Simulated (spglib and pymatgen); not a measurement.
# GdNi₄B in P6/mmm

Space group P6/mmm (No. 191); a = b = 5.0055 Å, c = 6.9699 Å, α = β = 90.00°, γ = 120.00°

```
atom  site  symmetry       x       y       z
----  ----  --------  ------  ------  ------
Gd      1a     6/mmm  0.0000  0.0000  0.0000
Gd      1b     6/mmm  0.0000  0.0000  0.5000
Ni      2c      -6m2  0.3333  0.6667  0.0000
Ni      6i       2mm  0.5000  0.5000  0.2927
B       2d      -6m2  0.3333  0.6667  0.5000
```

Problem. Generate every atomic position in the conventional cell.

Solution. 12 atoms, in fractional coordinates:

```
atom       x       y       z
----  ------  ------  ------
Gd    0.0000  0.0000  0.0000
Gd    0.0000  0.0000  0.5000
Ni    0.3333  0.6667  0.0000
Ni    0.6667  0.3333  0.0000
Ni    0.0000  0.5000  0.2927
Ni    0.0000  0.5000  0.7073
Ni    0.5000  0.0000  0.2927
Ni    0.5000  0.0000  0.7073
Ni    0.5000  0.5000  0.2927
Ni    0.5000  0.5000  0.7073
B     0.3333  0.6667  0.5000
B     0.6667  0.3333  0.5000
```

The structure is the DFT-relaxed one (GGA, GGA+U or r2SCAN) of Materials Project entry mp-1102948. Worked out with spglib and pymatgen to 0.01 Å.
